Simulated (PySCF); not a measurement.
Gas-phase reaction: 2 SiOCl₂ ⇌ SiO₂ + SiCl₄

Computed with PySCF (xtb for GFN2) and rigid-rotor harmonic-oscillator thermochemistry at 1 bar. † marks an energy on the PBE0/def2-TZVP geometry and frequencies; other levels use their own. MP2 and CCSD(T) freeze the core. All species are closed-shell singlets. SiOCl₂: computed as isolated molecules; such fragments, hydroxides, amides, oligomers or adducts are transient or little studied in the gas. MP2 isn't extrapolated to the basis-set limit; its ΔH°(298 K) is -41.2 kJ in def2-SVP and -30.9 kJ in def2-TZVPP. CCSD(T) isn't extrapolated to the basis-set limit; its ΔH°(298 K) is -36.2 kJ in def2-SVP and -21.1 kJ in def2-TZVPP. The harmonic model lacks anharmonicity and excited electronic states, which grow with temperature; levels with a mode under 35 cm⁻¹ are left out. Warning, large T1 diagnostic: SiO₂ (CCSD(T)/def2-TZVPP†).

```json
[
 {"level": "CCSD(T)/def2-TZVPP†", "ΔE electronic, kJ": "-22", "ΔH°(298 K), kJ": "-21", "ΔS°(298 K), J/K": "-40", "ΔG°(1200 K), kJ": "23"},
 {"level": "GFN2-xTB", "ΔE electronic, kJ": "-3", "ΔH°(298 K), kJ": "-2", "ΔS°(298 K), J/K": "-38", "ΔG°(1200 K), kJ": "40"},
 {"level": "MP2/def2-SVP†", "ΔE electronic, kJ": "-42", "ΔH°(298 K), kJ": "-41", "ΔS°(298 K), J/K": "-40", "ΔG°(1200 K), kJ": "3"},
 {"level": "MP2/def2-TZVPP†", "ΔE electronic, kJ": "-31", "ΔH°(298 K), kJ": "-31", "ΔS°(298 K), J/K": "-40", "ΔG°(1200 K), kJ": "13"},
 {"level": "PBE/def2-TZVP†", "ΔE electronic, kJ": "-13", "ΔH°(298 K), kJ": "-12", "ΔS°(298 K), J/K": "-40", "ΔG°(1200 K), kJ": "32"},
 {"level": "PBE0/def2-SVP†", "ΔE electronic, kJ": "-27", "ΔH°(298 K), kJ": "-27", "ΔS°(298 K), J/K": "-40", "ΔG°(1200 K), kJ": "18"},
 {"level": "LDA/def2-TZVP†", "ΔE electronic, kJ": "-13", "ΔH°(298 K), kJ": "-13", "ΔS°(298 K), J/K": "-40", "ΔG°(1200 K), kJ": "31"}
]
```
ΔH° is lowest at MP2/def2-SVP† and highest at GFN2-xTB. No reference value is set beside these.
